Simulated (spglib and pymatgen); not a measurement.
BiSCl: orthorhombic, a = 7.8280 Å, b = 3.9955 Å, c = 10.3947 Å, α = 90.00°, β = 90.00°, γ = 90.00°.

### Question
Give the spacings of the planes (-2 0 3) and (3 -1 -2) and the angle between them.

### Answer
d(-2 0 3) = 2.594 Å, d(3 -1 -2) = 2.014 Å, angle between normals 143.3°; both lie in the zone [352].

### Question
Give the spacings of the planes (211) and (112) and the angle between them.

### Answer
d(211) = 2.700 Å, d(112) = 2.936 Å, angle between normals 25.6°; both lie in the zone [1 -3 1].

### Question
Compute d for (321) and (3 -1 1) and their interplanar angle.

### Answer
d(321) = 1.568 Å, d(3 -1 1) = 2.138 Å, angle between normals 84.1°; both lie in the zone [1 0 -3].

The structure is the DFT-relaxed one (GGA, GGA+U or r2SCAN) of Materials Project entry mp-23318. By spglib and pymatgen, symprec 0.01 Å.
